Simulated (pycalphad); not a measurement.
All values are pycalphad results on the COST 507 light-alloy database (1999) (1 atm), not direct measurements. The database dates from 1999; later assessments differ in places, in temperatures and in the compounds included. Not assessed as a whole: an extrapolation from subsystems, which can miss ternary compounds. Diffusion is slow at the low end, where real alloys seldom reach equilibrium.

Molar enthalpy of Al-0.53Cu-1Zn (at.%) in equilibrium (SER reference):

| T (K) | H (kJ/mol) | phases |
|---|---|---|
| 1100 | 34.02 | liquid |
| 1050 | 32.44 | liquid |
| 1000 | 30.85 | liquid |
| 975 | 30.06 | liquid |
| 950 | 29.27 | liquid |
| 900 | 17.38 | fcc + liquid |
| 875 | 16.25 | fcc |
| 850 | 15.45 | fcc |
| 800 | 13.88 | fcc |
| 750 | 12.36 | fcc |
| 700 | 10.88 | fcc |
| 650 | 9.42 | fcc + ALCU_THETA |
| 600 | 7.93 | fcc + ALCU_THETA |
| 550 | 6.49 | fcc + ALCU_THETA |
| 500 | 5.10 | fcc + ALCU_THETA |
| 450 | 3.76 | fcc + ALCU_THETA |
| 400 | 2.44 | fcc + ALCU_THETA |
| 350 | 1.17 | fcc + ALCU_THETA |

Cooling from 950 K to 875 K, across the freezing range, releases 13.0 kJ/mol, or 473 J/g. The slope is 32 J/(mol K) in the liquid and 32 J/(mol K) just below the solidus, where it includes any heat of precipitation. Liquidus 926 K, solidus 893 K. Changes were sought between steps of 25 K, so a narrower field can be missed.

Database names, with the compositions (at.%) that they take in these runs: ALCU_THETA: Al 67 Cu 33.
